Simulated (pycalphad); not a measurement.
Effect of Al content in Mg-Li-Al

All values are pycalphad results on the COST 507 light-alloy database (1999) (1 atm), not direct measurements. The database dates from 1999; later assessments differ in places, in temperatures and in the compounds included. Amounts are mole fractions of atoms.

Problem. One of these alloys has its liquidus at 800 K, its solidus at 687 K, and holds HCP_A3 0.64, ALMG_GAMMA 0.36, ALLI under 0.01 at 570 K. Which?
A) Mg-1.59Li-2.44Al (at.%)
B) Mg-1.59Li-4.88Al (at.%)
C) Mg-1.59Li-9.77Al (at.%)
D) Mg-1.59Li-19.54Al (at.%)

Solution. D, Mg-1.59Li-19.54Al (at.%). The others: Mg-1.59Li-2.44Al (at.%), liquidus 906, solidus 869; Mg-1.59Li-4.88Al (at.%), liquidus 892, solidus 816; Mg-1.59Li-9.77Al (at.%), liquidus 864, solidus 726

Database names, with the compositions (at.%) that they take in these runs: ALLI: Al 50 Li 49 Mg 0; ALMG_GAMMA: Mg 59 Al 41. HCP_A3 is hcp.
